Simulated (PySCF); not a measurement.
Gas-phase reaction: 4 AlCl + 4 OH = 2 AlCl₂OH + Al₂O₂ + H₂

Energies from PySCF (xtb for GFN2), thermal terms from the rigid-rotor harmonic-oscillator model, ideal gas at 1 bar. † marks an energy on the PBE0/def2-TZVP geometry and frequencies; other levels use their own. Open shells (unrestricted): OH (multiplicity 2); the rest are closed-shell singlets. GFN2 has no spin-polarisation term. Spin-orbit splitting is ignored; it lowers the true energy and changes the entropy of OH. AlCl₂OH: computed as isolated molecules; such fragments, hydroxides, amides, oligomers or adducts are transient or little studied in the gas. Strong static correlation: Al₂O₂. Warning, point group unlike the PBE0 one: AlCl₂OH (GFN2-xTB).

| level | ΔH°(298 K), kJ |
|---|---|
| GFN2-xTB | -2593 |
| PBE/def2-TZVP† | -1734 |
| PBE0/def2-TZVP | ___ |
| LDA/def2-TZVP† | -2030 |
| ωB97X-V/def2-TZVP† | ___ |

### Question
Complete the blanks.

### Answer

- PBE0/def2-TZVP, ΔH°(298 K), kJ: -1665
- ωB97X-V/def2-TZVP†, ΔH°(298 K), kJ: -1684
